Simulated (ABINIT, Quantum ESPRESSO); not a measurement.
A Quantum ESPRESSO input for a self-consistent single point of MgC2 (P1, 6 atoms in the cell) (DFT, PBEsol, plane waves, GBRV 1.5 ultrasoft (PBESOL) pseudopotentials):

```fortran
&control
 calculation = 'scf',
 prefix = 'run',
 outdir = './out',
 pseudo_dir = './',
 tprnfor = .true.,
 tstress = .true.,
/
&system
 ibrav = 0,
 nat = 6,
 ntyp = 2,
 ecutwfc = 40,
 ecutrho = 200,
 occupations = 'smearing',
 smearing = 'fd',
 degauss = 0.00147,
/
&electrons
 conv_thr = 1e-10,
/
ATOMIC_SPECIES
Mg    24.3050  mg_pbesol_v1.4.uspp.F.UPF
C     12.0110  c_pbesol_v1.2.uspp.F.UPF
ATOMIC_POSITIONS crystal
Mg    0.50621100    0.50035600    0.00465500
Mg    0.03097900    0.00109400    0.50496200
C     0.87402400    0.87370400   -0.01105000
C     0.10464100    0.11844000    0.00443400
C     0.60303000    0.40172200    0.49512900
C     0.38111500    0.60468500    0.50186900
K_POINTS automatic
6 6 5  0 0 0
CELL_PARAMETERS angstrom
   3.87176400     0.00000000     0.00000000
   0.00000000     3.87176400     0.00000000
   0.00000000     0.00000000     4.88734800
```

Problem. Write the same calculation as an input for ABINIT.

Solution. One input that does it (others would too):

```
# MgC2, PseudoDojo nc-sr-04 PBEsol standard
pp_dirpath "./"
pseudos "Mg.upf, C.upf"
acell 3*1.0
rprim
         7.3165735792    0.0000000000    0.0000000000
         0.0000000000    7.3165735792    0.0000000000
         0.0000000000    0.0000000000    9.2357491957
natom 6
ntypat 2
znucl 12 6
typat 1 1 2 2 2 2
xred
         0.5062110000    0.5003560000    0.0046550000
         0.0309790000    0.0010940000    0.5049620000
         0.8740240000    0.8737040000    0.9889500000
         0.1046410000    0.1184400000    0.0044340000
         0.6030300000    0.4017220000    0.4951290000
         0.3811150000    0.6046850000    0.5018690000
ecut 84 Ry
occopt 3
tsmear 0.00073499
nband 24
kptopt 1
ngkpt 6 6 5
nshiftk 1
shiftk 0 0 0
nstep 80
tolvrs 1.0e-12
prtwf 0
prtden 0
prtvol 1
enunit 2
```

Basis settings and potentials, where a program has them, do not carry over. This input uses DFT, PBEsol, plane waves, norm-conserving pseudopotentials (PseudoDojo nc-sr-04 PBEsol standard).

The starting cell comes from a database of computed structures (which also holds hypothetical and non-ambient phases and stackings), without a prior relaxation at this level. Its atoms were displaced at random from the sites of space group no. 136. For this run, on top of that: lattice scaled by 0.98.
